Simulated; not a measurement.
A relaxation of the atoms of Pt3Ti (P4mm, 4 atoms in the cell) with the program.

Level of theory: PBE (plane waves, PAW).

The change in words: one atom moved by 0.15 angstrom; relax: default → atoms; relax.f_tol: default → 0.001 eV/Å. Reference geometry:
```
CELL_PARAMETERS angstrom
      3.93960     0.00000     0.00000
      0.00000     3.93960     0.00000
      0.00000     0.00000     3.93960
ATOMIC_POSITIONS crystal
  Ti 0.00000 0.00000 0.00000
  Pt 0.00000 0.50000 0.50000
  Pt 0.50000 0.00000 0.50000
  Pt 0.50000 0.50000 0.00000
```

Reference input (self-consistent single point, DFT, PBE, plane waves, default PAW files): basis.ecutwfc = 420 eV; kpoints.mp_grid.grid = 8 8 8; hamiltonian.xc = pbe; hamiltonian.pseudopotentials = {kind: paw} (the program's default PAW files); scf.occupations.method = gaussian; scf.occupations.width = 0.1 eV. This run's input differs from it in these lines:

```diff
@@ -7,3 +7,3 @@
   atoms:
-    - { symbol: Ti, position: [0.000000, 0.000000, 0.000000] }
+    - { symbol: Ti, position: [0.000000, 0.000000, 0.038075] }
     - { symbol: Pt, position: [0.000000, 0.500000, 0.500000] }
@@ -20,2 +20,4 @@
   occupations: { method: gaussian, width: 0.1 eV }
+relax:
+  f_tol: 0.001
 output:
```

The program printed (abridged):

```
   [... SCF lines of the steps left out ...]
relax step   1: F+E_penalty+E_count = -40072.09459562 eV  Δ(F+E_penalty+E_count) = +0.000e0 eV  max|allowed force component| = 6.198e-1 eV/Å  Δτ_max = 0.0000 Å  (6 SCF iters, dr2 threshold 1.00e-7 eV, accepted)
relax step   2: F+E_penalty+E_count = -40072.13103764 eV  Δ(F+E_penalty+E_count) = -3.644e-2 eV  max|allowed force component| = 2.511e-1 eV/Å  Δτ_max = 0.0660 Å  (6 SCF iters, dr2 threshold 2.40e-5 eV, accepted)
relax step   3: F+E_penalty+E_count = -40072.13983688 eV  Δ(F+E_penalty+E_count) = -8.799e-3 eV  max|allowed force component| = 4.874e-3 eV/Å  Δτ_max = 0.0456 Å  (6 SCF iters, dr2 threshold 3.94e-6 eV, accepted)
relax step   4: F+E_penalty+E_count = -40072.13983689 eV  Δ(F+E_penalty+E_count) = -4.919e-9 eV  max|allowed force component| = 4.849e-3 eV/Å  Δτ_max = 0.0000 Å  (7 SCF iters, accepted)
relax step   5: F+E_penalty+E_count = -40072.13984009 eV  Δ(F+E_penalty+E_count) = -3.204e-6 eV  max|allowed force component| = 9.674e-5 eV/Å  Δτ_max = 0.0009 Å  (6 SCF iters, accepted)
the relaxation is at rest under the 8 symmetry operations that the run kept from its start: a minimum is not shown …
Free energy (F): -40072.139840 eV
Internal energy: -40072.130968 eV  (E = F + TS)
E sigma→0 (E₀):  -40072.135404 eV
Entropy (-TS):   -0.008872 eV (-2.218 meV/atom)
Fermi energy:    21.713830 eV
--- Forces (eV/Å), atoms counted from 1 ---
  atom   1  Ti    -0.00000000     0.00000000    -0.00009637
  atom   2  Pt     0.00000000     0.00000000     0.00002866
  atom   3  Pt     0.00000000     0.00000000     0.00002866
  atom   4  Pt     0.00000000     0.00000000     0.00004055
--- Stress (GPa, compression-positive) ---
        1.559391       0.000000       0.000000
   [... lines left out ...]
  F+E_penalty+E_count = -40072.13984009 eV   max|allowed force component| = 9.674e-5 eV/Å
  atoms:
    - { symbol: Ti, position: [-4.27756295395175e-35, 0.0, 0.009523458657926918] }
    - { symbol: Pt, position: [3.0554021099655356e-35, 0.5, 0.5095173119099977] }
    - { symbol: Pt, position: [0.5, 0.0, 0.5095173119099977] }
    - { symbol: Pt, position: [0.5, 0.5, 0.009516917522077843] }
```

The run converged.  The full log also holds: “iter 5 did not close the SCF: its close was put off for the readings that it lacked (scf_convergence_deferred on its scf_iter line)”. The full log also holds: “iter 5 did not close the SCF: its close was put off for the readings that it lacked (scf_convergence_deferred on its scf_iter line)”.

Summary of the result:
* **Free energy E − TS (on the zero of these files)**: -40072.1398 eV
* **Fermi level (on the code's own zero)**: 21.71 eV
* **Pressure**: 1.56 GPa
* **Relaxation steps**: 5

The starting cell has typed, rounded lattice constants, without a prior relaxation at this level. Its lattice was rescaled by up to half a per cent. For this run, on top of that: one atom moved by 0.15 angstrom. Spin polarisation is off. The relaxation keeps the symmetry of its start, so its end need not be a minimum. The program's pressure includes its estimate of the finite-basis (Pulay) stress.

Cost on one core of a shared machine: roughly 80 s.

Keys are those of the program.
